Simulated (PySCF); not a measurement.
Gas-phase reaction: 4 GaHCl₂ + 2 N₂ + GaH₃.NH₃ → 4 GaCl₂NH₂ + GaNH₂

Computed with PySCF and rigid-rotor harmonic-oscillator thermochemistry at 1 bar. † marks an energy on the PBE0/def2-TZVP geometry and frequencies; other levels use their own. MP2 and CCSD(T) freeze the core. 6-31G* has spherical d functions here. All species are closed-shell singlets. B3LYP is the form with VWN-RPA correlation. Ga: all electrons, no relativistic terms. Adducts (GaH₃.NH₃) have no counterpoise correction, and HF, PBE, BLYP, B3LYP and PBE0 lack dispersion. GaHCl₂, GaH₃.NH₃, GaCl₂NH₂, GaNH₂: computed as isolated molecules; such fragments, hydroxides, amides, oligomers or adducts are transient or little studied in the gas. MP2 isn't extrapolated to the basis-set limit. CCSD(T) isn't extrapolated to the basis-set limit.

| level | ΔH°(298 K), kJ |
|---|---|
| B3LYP/def2-TZVP† | [?] |
| CCSD(T)/def2-TZVPP† | -189 |
| HF/6-31G* | -11 |
| MP2/def2-TZVPP† | -222 |
| PBE/def2-TZVP† | -220 |
| PBE0/def2-TZVP | [?] |
| r2SCAN/def2-TZVP† | [?] |
| LDA/def2-TZVP† | -359 |
| ωB97M-V/def2-TZVP† | [?] |

Problem. What belongs in the gaps?

Solution. 
- B3LYP/def2-TZVP†, ΔH°(298 K), kJ: -191
- PBE0/def2-TZVP, ΔH°(298 K), kJ: -239
- r2SCAN/def2-TZVP†, ΔH°(298 K), kJ: -230
- ωB97M-V/def2-TZVP†, ΔH°(298 K), kJ: -203
